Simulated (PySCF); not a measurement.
Gas-phase reaction: BH + 2 BCl₃ → BHCl₂ + 2 BCl₂

Computed with PySCF and rigid-rotor harmonic-oscillator thermochemistry at 1 bar. † marks an energy on the PBE0/def2-TZVP geometry and frequencies. MP2 and CCSD(T) freeze the core. Open shells (unrestricted): BCl₂ (multiplicity 2); the rest are closed-shell singlets. MP2 isn't extrapolated to the basis-set limit; its ΔH°(298 K) is 36.3 kJ in def2-SVP and 43.4 kJ in def2-TZVPP. CCSD(T) isn't extrapolated to the basis-set limit; its ΔH°(298 K) is 57.2 kJ in def2-SVP and 60.0 kJ in def2-TZVPP. The harmonic model lacks anharmonicity and excited electronic states, which grow with temperature; levels with a mode under 35 cm⁻¹ are left out.

ΔH° and ΔS° at 298 K: BLYP/def2-TZVP† 7 kJ, 58 J/K; CCSD(T)/def2-TZVPP† 60 kJ, 58 J/K; HF/def2-TZVP† -19 kJ, 58 J/K; M06-2X/def2-TZVP† 29 kJ, 58 J/K; MP2/def2-TZVPP† 43 kJ, 58 J/K.

**Question.** With the heat capacities included, give log10 K (1 bar) at 600, 1000, 1200, 1400, 2500 K from BLYP/def2-TZVP†, CCSD(T)/def2-TZVPP†, HF/def2-TZVP†, M06-2X/def2-TZVP†, MP2/def2-TZVPP†.

**Answer.** 
```tsv
T (K)	BLYP/def2-TZVP†	CCSD(T)/def2-TZVPP†	HF/def2-TZVP†	M06-2X/def2-TZVP†	MP2/def2-TZVPP†
600	2.2	-2.3	4.6	0.4	-0.9
1000	2.3	-0.4	3.7	1.2	0.4
1200	2.3	0.0	3.5	1.4	0.8
1400	2.3	0.4	3.3	1.5	1.0
2500	2.3	1.2	2.8	1.8	1.5
```
